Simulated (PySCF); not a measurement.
C₃H₆O₂Si, SMILES C[C@H]1O[SiH2]C1=O.

Geometry optimised at PBE0-D3(BJ)/def2-SVP. The structure was generated by enumeration; whether it is a known compound was not checked.

The numbers are results of PBE0-D3(BJ)/def2-SVP (PySCF), not measurements.

Frequencies are harmonic and unscaled.

Computed harmonic wavenumbers and intensities:
| mode | ν (cm⁻¹) | IR (km/mol) | moving atoms (share of kinetic energy) |
|---|---|---|---|
| 1 | 89 | 5.3 | O 43 %, H 23 %, C 19 %, Si 15 % |
| 2 | 204 | 3.1 | C 41 %, O 34 %, H 25 % |
| 3 | 218 | 0.5 | H 95 % |
| 4 | 322 | 9.2 | H 42 %, O 25 %, C 25 %, Si 8 % |
| 5 | 379 | 6.1 | H 29 %, O 28 %, Si 26 %, C 17 % |
| 6 | 398 | 0.5 | H 38 %, C 36 %, O 18 %, Si 8 % |
| 7 | 542 | 1.5 | C 39 %, Si 25 %, H 22 %, O 15 % |
| 8 | 618 | 14.9 | O 47 %, C 32 %, H 17 % |
| 9 | 648 | 21.3 | H 81 % |
| 10 | 696 | 23.0 | C 54 %, H 31 % |
| 11 | 775 | 69.3 | H 69 %, Si 12 %, C 12 % |
| 12 | 836 | 52.6 | O 62 %, Si 21 %, H 13 % |
| 13 | 891 | 33.3 | C 46 %, H 41 %, O 10 % |
| 14 | 948 | 199.6 | C 40 %, H 30 %, O 26 % |
| 15 | 975 | 84.1 | H 89 % |
| 16 | 1024 | 5.9 | H 62 %, C 37 % |
| 17 | 1119 | 59.8 | C 46 %, H 38 %, O 16 % |
| 18 | 1142 | 17.1 | C 63 %, H 33 % |
| 19 | 1266 | 1.2 | H 59 %, C 38 % |
| 20 | 1337 | 5.8 | H 76 %, C 23 % |
| 21 | 1380 | 15.5 | H 73 %, C 27 % |
| 22 | 1451 | 9.4 | H 95 % |
| 23 | 1465 | 4.9 | H 95 % |
| 24 | 1922 | 260.6 | C 62 %, O 38 % |
| 25 | 2235 | 104.8 | H 98 % |
| 26 | 2244 | 127.9 | H 96 % |
| 27 | 3039 | 23.7 | H 92 % |
| 28 | 3062 | 9.1 | H 97 % |
| 29 | 3165 | 9.2 | H 90 %, C 10 % |
| 30 | 3174 | 4.0 | H 90 %, C 10 % |
